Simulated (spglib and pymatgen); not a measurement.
Simulated powder pattern, Cu Kα1, λ = 1.54056 Å (kinematic, ideal powder, no thermal factors, no anomalous dispersion; the 14 strongest lines at most, above 1 %, up to 2θ = 90°):

| 2θ (°) | I/Imax (%) |
|---|---|
| 22.05 | 2.9 |
| 34.90 | 14 |
| 37.92 | 19 |
| 39.88 | 100 |
| 52.48 | 21 |
| 62.58 | 18 |
| 69.81 | 14 |
| 73.70 | 1.4 |
| 75.56 | 13 |
| 76.83 | 12 |
| 81.06 | 2.2 |
| 86.02 | 4.1 |

Problem. Pick the candidate that matches the pattern.
A. TiO2, P2₁/c (No. 14), a = 4.8127 Å, b = 4.8719 Å, c = 5.0410 Å, α = γ = 90.00°, β = 99.86°
B. TiO2, C2/m (No. 12), a = 12.3072 Å, b = 3.7669 Å, c = 6.6162 Å, α = γ = 90.00°, β = 106.95°
C. Ti3O, P-31c (No. 163), a = b = 5.1373 Å, c = 9.4829 Å, α = β = 90.00°, γ = 120.00°
D. TiO2, Pbcn (No. 60), a = 4.5454 Å, b = 5.5196 Å, c = 4.9092 Å, α = β = γ = 90.00°

Solution. C, Ti3O, P-31c (No. 163), a = b = 5.1373 Å, c = 9.4829 Å, α = β = 90.00°, γ = 120.00°

Other candidates: TiO2, DFT-relaxed, Materials Project mp-554278; TiO2, DFT-relaxed, Materials Project mp-430; TiO2, DFT-relaxed, Materials Project mp-1439.

Coordinates from mp-2591 of the Materials Project (computed, not measured). (spglib and pymatgen; tolerance 0.01 Å.)
